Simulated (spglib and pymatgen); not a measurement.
## DyTiSi structure problem

A powder of DyTiSi is tetragonal.

Simulated powder pattern, Co Kα, λ = 1.79026 Å (kinematic, ideal powder, no thermal factors, no anomalous dispersion; the 18 strongest lines at most, above 1 %, up to 2θ = 90°):

```csv
2θ (°),I/Imax (%)
13.41,17
29.18,78
36.80,43
37.69,100
39.33,69
41.00,30
46.23,36
49.07,11
53.02,43
56.25,13
61.66,21
62.33,11
66.87,40
68.61,16
69.13,26
77.34,18
78.29,14
86.22,9.4
```

### Question
Index the lines and give the lattice centring and cell parameters.

### Answer
Centring P, a = b = 4.0107 Å, c = 7.6686 Å, α = β = γ = 90.00°. Lines: 13.41° (001), 29.18° (101), 36.80° (110), 37.69° (102), 39.33° (111), 41.00° (003), 46.23° (112), 49.07° (103), 53.02° (200), 56.25° (113), 61.66° (211), 62.33° (104), 66.87° (212), 68.61° (114), 69.13° (203), 77.34° (105), 78.29° (220), 86.22° (214). The structure behind the pattern has space group P4/nmm, origin choice 1 (No. 129); the lines alone need not fix it.

The structure is the DFT-relaxed one (GGA, GGA+U or r2SCAN) of Materials Project entry mp-20954. Analysis: spglib and pymatgen, 0.01 Å.
